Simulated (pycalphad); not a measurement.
# Phase fractions of Mg-10.32Al-10.11Cu (at.%)

All values are pycalphad results on the COST 507 light-alloy database (1999) (1 atm), not direct measurements. The data set is of 1999 and partly superseded. Amounts are mole fractions of atoms. Kinetics are ignored, which matters at the lower temperatures.

```tsv
T (K)	liquid	hcp	LAVES_C15	LAVES_C36
810	1.000	-	-	-
770	-	0.723	0.277	-
730	-	0.718	0.233	0.049
690	-	0.708	0.081	0.211
650	-	[?]	-	[?]
610	-	0.700	-	0.300
570	-	0.699	-	0.301
530	-	0.697	-	0.303
490	-	0.696	-	0.304
450	-	[?]	-	[?]
410	-	0.694	-	0.306
370	-	0.694	-	0.306
```

What belongs in the gaps?


- 650, hcp: 0.702
- 650, LAVES_C36: 0.298
- 450, hcp: 0.695
- 450, LAVES_C36: 0.305

Database names, with the compositions (at.%) that they take in these runs: LAVES_C15: Cu 36-38 Mg 33 Al 29; LAVES_C36: Al 33 Cu 33 Mg 33.
